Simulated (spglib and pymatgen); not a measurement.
Total pair distribution g(r) of the ideal crystal, all pairs weighted alike, broadened by a Gaussian of σ = 0.08 Å:

```
r (Å) | g(r)
      1.0 |  0.00
      1.1 |  0.01
      1.2 | ## 0.19
      1.3 | ########## 0.76
      1.4 | ######## 0.65
      1.5 | ## 0.12
      1.6 |  0.00
      1.7 |  0.00
      1.8 |  0.01
      1.9 | ## 0.18
      2.0 | ########### 0.87
      2.1 | ################ 1.22
      2.2 | ######### 0.72
      2.3 | ############ 0.92
      2.4 | ########################## 1.97
      2.5 | ############################## 2.31
      2.6 | ################ 1.20
      2.7 | #### 0.34
      2.8 | # 0.10
      2.9 | ##### 0.36
      3.0 | ############# 1.04
      3.1 | ###################### 1.68
      3.2 | ######################## 1.83
      3.3 | #################### 1.56
      3.4 | ##################### 1.59
      3.5 | ############### 1.14
      3.6 | ############### 1.13
      3.7 | ######### 0.73
      3.8 | ####### 0.57
      3.9 | ############### 1.19
      4.0 | ################# 1.33
      4.1 | ################ 1.24
      4.2 | ########## 0.78
      4.3 | ########### 0.88
      4.4 | ######## 0.60
      4.5 | ### 0.24
      4.6 | ###### 0.48
      4.7 | ####### 0.55
      4.8 | ####### 0.53
      4.9 | ############## 1.08
      5.0 | ############# 1.03
      5.1 | ########## 0.78
      5.2 | ################ 1.25
      5.3 | ###################### 1.70
      5.4 | ################# 1.35
      5.5 | ############# 0.97
      5.6 | ############## 1.11
      5.7 | ###################### 1.69
      5.8 | ###################### 1.70
      5.9 | ################### 1.43
      6.0 | ################# 1.34
```

Task: Which structure gives this pair distribution?
(A) Er5Re2C7, Cmmm (No. 65), a = 7.9270 Å, b = 14.4051 Å, c = 3.3777 Å, α = β = γ = 90.00°
(B) ErRh3C, Pm-3m (No. 221), a = b = c = 4.1338 Å, α = β = γ = 90.00°
(C) ErCoC2, Amm2 (No. 38), a = 3.4942 Å, b = 4.4601 Å, c = 5.9390 Å, α = β = γ = 90.00°
(D) Er3AlC, Pm-3m (No. 221), a = b = c = 4.8053 Å, α = β = γ = 90.00°

Result: A, Er5Re2C7, Cmmm (No. 65), a = 7.9270 Å, b = 14.4051 Å, c = 3.3777 Å, α = β = γ = 90.00°

Other candidates: ErRh3C, DFT-relaxed, Materials Project mp-568727; Er3AlC, DFT-relaxed, Materials Project mp-568021; ErCoC2, DFT-relaxed, Materials Project mp-13501.

Coordinates from mp-1213155 of the Materials Project (computed, not measured). By spglib and pymatgen, symprec 0.01 Å.
